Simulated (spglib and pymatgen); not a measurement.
## CeScO3: a form to analyse

Consider the following.

```yaml
crystal:
  lattice:
    - [5.81908, 0.00000, 0.00000]
    - [0.00000, 8.04918, 0.00000]
    - [0.00000, 0.00000, 5.62210]
  atoms:
    - { symbol: Ce, position: [0.05466, 0.25000, 0.98705] }
    - { symbol: Ce, position: [0.94534, 0.75000, 0.01295] }
    - { symbol: Ce, position: [0.44534, 0.75000, 0.48705] }
    - { symbol: Ce, position: [0.55466, 0.25000, 0.51295] }
    - { symbol: Sc, position: [0.00000, 0.00000, 0.50000] }
    - { symbol: Sc, position: [0.50000, 0.00000, 0.00000] }
    - { symbol: Sc, position: [0.50000, 0.50000, 0.00000] }
    - { symbol: Sc, position: [0.00000, 0.50000, 0.50000] }
    - { symbol: O, position: [0.03925, 0.75000, 0.60713] }
    - { symbol: O, position: [0.96075, 0.25000, 0.39287] }
    - { symbol: O, position: [0.46075, 0.25000, 0.10713] }
    - { symbol: O, position: [0.53925, 0.75000, 0.89287] }
    - { symbol: O, position: [0.19952, 0.94420, 0.19812] }
    - { symbol: O, position: [0.80048, 0.05580, 0.80188] }
    - { symbol: O, position: [0.30048, 0.05580, 0.69812] }
    - { symbol: O, position: [0.69952, 0.94420, 0.30188] }
    - { symbol: O, position: [0.69952, 0.55580, 0.30188] }
    - { symbol: O, position: [0.30048, 0.44420, 0.69812] }
    - { symbol: O, position: [0.80048, 0.44420, 0.80188] }
    - { symbol: O, position: [0.19952, 0.55580, 0.19812] }
```

### Question
Reduce this cell to its standard setting and name the space group.

### Answer
Orthorhombic, point group mmm, Pearson symbol oP20; the primitive cell holds 20 atoms. Sites, in one of the equivalent choices of origin:

Space group Pnma (No. 62); a = 5.8191 Å, b = 8.0492 Å, c = 5.6221 Å, α = 90.00°, β = 90.00°, γ = 90.00°

```tsv
atom	site	symmetry	x	y	z
Ce	4c	.m.	0.0547	0.2500	0.9870
Sc	4b	-1	0.0000	0.0000	0.5000
O	4c	.m.	0.4607	0.2500	0.1071
O	8d	1	0.1995	0.5558	0.1981
```

Coordinates from mp-777413 of the Materials Project (computed, not measured). Worked out with spglib and pymatgen to 0.01 Å.
